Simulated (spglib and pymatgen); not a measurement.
Simulated powder pattern, Cu Kα, λ = 1.54184 Å (kinematic, ideal powder, no thermal factors, no anomalous dispersion; the 14 strongest lines at most, above 1 %, up to 2θ = 90°):

```json
[
 {"2θ (°)": "30.42", "I/Imax (%)": "1.7"},
 {"2θ (°)": "43.55", "I/Imax (%)": "100"},
 {"2θ (°)": "63.29", "I/Imax (%)": "15"},
 {"2θ (°)": "79.97", "I/Imax (%)": "28"}
]
```

**Question.** To which candidate does the pattern belong?
A. TiFe, Pm-3m (No. 221), a = b = c = 2.9387 Å, α = β = γ = 90.00°
B. FeS2, Pnnm (No. 58), a = 4.4256 Å, b = 5.3965 Å, c = 3.3777 Å, α = β = γ = 90.00°
C. TiAl, P4/mmm (No. 123), a = b = 2.8108 Å, c = 4.0664 Å, α = β = γ = 90.00°
D. FeGe2, I4/mcm (No. 140), a = b = 5.9191 Å, c = 4.9028 Å, α = β = γ = 90.00°

**Answer.** A, TiFe, Pm-3m (No. 221), a = b = c = 2.9387 Å, α = β = γ = 90.00°

Other candidates: FeGe2, DFT-relaxed, Materials Project mp-21117; TiAl, DFT-relaxed, Materials Project mp-1953; FeS2, DFT-relaxed, Materials Project mp-1522.

Coordinates from mp-305 of the Materials Project (computed, not measured). Analysis: spglib and pymatgen, 0.01 Å.
